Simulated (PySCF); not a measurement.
Gas-phase reaction: 3 (CH₃)₃Si + 3 SiH + C₃H₆ (cyclic) = 6 vinylsilane

Computed with PySCF (xtb for GFN2) and rigid-rotor harmonic-oscillator thermochemistry at 1 bar. † marks an energy on the PBE0/def2-TZVP geometry and frequencies; other levels use their own. CCSD(T) freezes the core. 6-31G* has spherical d functions here. Open shells (unrestricted): (CH₃)₃Si (multiplicity 2), SiH (multiplicity 2, electronic degeneracy 4); the rest are closed-shell singlets. GFN2 has no spin-polarisation term. Spin-orbit splitting is ignored; it lowers the true energy and changes the entropy of SiH. B3LYP is the form with VWN-RPA correlation. (CH₃)₃Si: computed as isolated molecules; such fragments, hydroxides, amides, oligomers or adducts are transient or little studied in the gas. CCSD(T) isn't extrapolated to the basis-set limit. The harmonic model lacks anharmonicity and excited electronic states, which grow with temperature; levels with a mode under 35 cm⁻¹ are left out. Internal rotation in (CH₃)₃Si, vinylsilane is treated as a harmonic vibration of one conformer, which makes the entropy rough.

```json
[
 {"level": "B3LYP/def2-TZVP†", "ΔE electronic, kJ": "-613", "ΔH°(298 K), kJ": "-685", "ΔS°(298 K), J/K": "-126", "ΔG°(1200 K), kJ": "-538"},
 {"level": "CCSD(T)/def2-SVP†", "ΔE electronic, kJ": "-590", "ΔH°(298 K), kJ": "-662", "ΔS°(298 K), J/K": "-126", "ΔG°(1200 K), kJ": "-515"},
 {"level": "GFN2-xTB", "ΔE electronic, kJ": "-934", "ΔH°(298 K), kJ": "-1035", "ΔS°(298 K), J/K": "-110", "ΔG°(1200 K), kJ": "-933"},
 {"level": "HF/6-31G*", "ΔE electronic, kJ": "-411", "ΔH°(298 K), kJ": "-481", "ΔS°(298 K), J/K": "-132", "ΔG°(1200 K), kJ": "-323"},
 {"level": "HF/def2-TZVP†", "ΔE electronic, kJ": "-477", "ΔH°(298 K), kJ": "-550", "ΔS°(298 K), J/K": "-126", "ΔG°(1200 K), kJ": "-402"},
 {"level": "PBE0/def2-QZVP†", "ΔE electronic, kJ": "-502", "ΔH°(298 K), kJ": "-574", "ΔS°(298 K), J/K": "-126", "ΔG°(1200 K), kJ": "-427"},
 {"level": "ωB97X-V/def2-TZVP†", "ΔE electronic, kJ": "-614", "ΔH°(298 K), kJ": "-686", "ΔS°(298 K), J/K": "-126", "ΔG°(1200 K), kJ": "-539"}
]
```
ΔH° is lowest at GFN2-xTB and highest at HF/6-31G*. No reference value is set beside these.
